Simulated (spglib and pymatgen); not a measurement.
Space group P-3m1 (No. 164); a = 4.560 Å, b = 4.560 Å, c = 7.756 Å, α = 90.00°, β = 90.00°, γ = 120.00°

```json
[
 {"atom": "Ba", "site": "1a", "symmetry": "-3m.", "x": "0.0000", "y": "0.0000", "z": "0.0000"},
 {"atom": "Cd", "site": "2d", "symmetry": "3m.", "x": "0.6667", "y": "0.3333", "z": "0.3710"},
 {"atom": "As", "site": "2d", "symmetry": "3m.", "x": "0.3333", "y": "0.6667", "z": "0.2648"}
]
```

Q: What layers does a cut along (001) meet, and what is the surface unit cell?

A: Surface mesh 4.560 Å × 4.560 Å, angle 120.0°, area 18.01 Å². The stacking repeats (up to a lateral shift) every 7.756 Å. Layers (atoms within 0.1 Å grouped), per mesh:

```
layer  height (Å)  atoms  gap to next (Å)
-----  ----------  -----  ---------------
1            0.00     Ba             2.05
2            2.05     As             0.82
3            2.88     Cd             2.00
4            4.88     Cd             0.82
5            5.70     As             2.05
```

Coordinates from mp-8281 of the Materials Project (computed, not measured). Worked out with spglib and pymatgen to 0.01 Å.
